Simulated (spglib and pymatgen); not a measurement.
Simulated powder pattern, Fe Kα, λ = 1.93735 Å (kinematic, ideal powder, no thermal factors, no anomalous dispersion; the 14 strongest lines at most, above 1 %, up to 2θ = 90°):

| 2θ (°) | I/Imax (%) |
|---|---|
| 40.72 | 8.2 |
| 42.24 | 20 |
| 43.72 | 100 |
| 47.93 | 29 |
| 49.55 | 24 |
| 53.59 | 26 |
| 55.88 | 10 |
| 60.61 | 11 |
| 72.47 | 14 |
| 75.98 | 14 |
| 81.11 | 7.1 |
| 83.80 | 6.8 |
| 85.17 | 9.1 |
| 88.84 | 11 |

Question: Pick the candidate that matches the pattern.
A. Yb7In(NiGe3)4, P4/m (No. 83), a = b = 10.3812 Å, c = 4.2683 Å, α = β = γ = 90.00°
B. LiYb2InGe2, Pnma (No. 62), a = 7.1873 Å, b = 4.4017 Å, c = 16.7321 Å, α = β = γ = 90.00°
C. Yb7In(CoGe3)4, P4/m (No. 83), a = b = 10.3371 Å, c = 4.2976 Å, α = β = γ = 90.00°
D. Dy7In(CoGe3)4, P4/m (No. 83), a = b = 10.4123 Å, c = 4.2016 Å, α = β = γ = 90.00°

Answer: C, Yb7In(CoGe3)4, P4/m (No. 83), a = b = 10.3371 Å, c = 4.2976 Å, α = β = γ = 90.00°

Other candidates: Yb7In(NiGe3)4, DFT-relaxed, Materials Project mp-1190414; LiYb2InGe2, DFT-relaxed, Materials Project mp-977355; Dy7In(CoGe3)4, DFT-relaxed, Materials Project mp-641778.

The structure is the DFT-relaxed one (GGA, GGA+U or r2SCAN) of Materials Project entry mp-641845. By spglib and pymatgen, symprec 0.01 Å.
